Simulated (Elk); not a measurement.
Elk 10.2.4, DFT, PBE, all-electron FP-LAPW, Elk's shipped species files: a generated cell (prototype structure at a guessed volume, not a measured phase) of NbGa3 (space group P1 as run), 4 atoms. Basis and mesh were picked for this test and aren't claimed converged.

| Quantity | Result |
|---|---|
| cell | 3.85, 3.85, 3.85 Å; 90, 90, 90° |
| task | ground state |
| xctype | 20 |
| swidth | 0.004 Hartree |
| k mesh (ngridk) | 6×6×6 |
| maxscl | 100 |
| rgkmax | 7 (default) |
| empty states an atom (nempty) | 4 (default) |
| epspot (Hartree) | 1e-06 (default) |
| epsengy (Hartree) | 0.0001 (default) |
| k-points after symmetry | 216 |
| largest matrix size | 231 |
| valence states | 42 |

Settings of this run: mixtype = 3, mixsdb = 5, broydpm = [0.4, 0.15], tefvit = true; 4 threads, 1 BLAS thread.

```tsv
loop	total energy (Hartree)	RMS change in potential
1	-9624.91679620	-
2	-9657.12470108	0.2020564837
3	-9653.43208167	0.1791464355
4	-9655.26184518	0.1605069883
5	-9672.32564113	0.1930306284
6	-9682.92557058	0.2920992701
7	-9694.67086187	0.4695964663
8	-9668.89845406	0.2205425193
9	-9640.53645178	0.1364763222
10	-9658.63400693	0.5101584538E-01
11	-9654.16346536	0.1018866090E-01
12	-9653.59476681	0.5319938691E-02
13	-9653.24195165	0.2547490233E-02
14	-9652.93576029	0.1827238678E-02
…	…	…
51	-9653.11500662	0.2057990305E-04
52	-9653.11510583	0.1740933138E-04
53	-9653.11512981	0.1734220903E-04
54	-9653.11448135	0.1465512763E-04
55	-9653.11179043	0.8554134794E-05
56	-9653.11425344	0.1403878973E-04
57	-9653.11372970	0.7531354860E-05
58	-9653.11352190	0.9103565145E-05
…	…	…
93	-9653.11793161	0.3354626630E-04
94	-9653.11830066	0.3361899270E-04
95	-9653.11918902	0.3939657020E-04
96	-9653.11985206	0.4352216714E-04
97	-9653.12200578	0.5627489924E-04
98	-9653.12215791	0.5603011591E-04
99	-9653.12251492	0.5749657871E-04
100	-9653.12244956	-
```

The run ended without self-consistency in 100 loops.

Question: What should be changed so that self-consistency is reached?

Answer: This is not unique; one that fits is tefvit = false (default) (16 self-consistent loops), all else kept. Counts are of single runs.
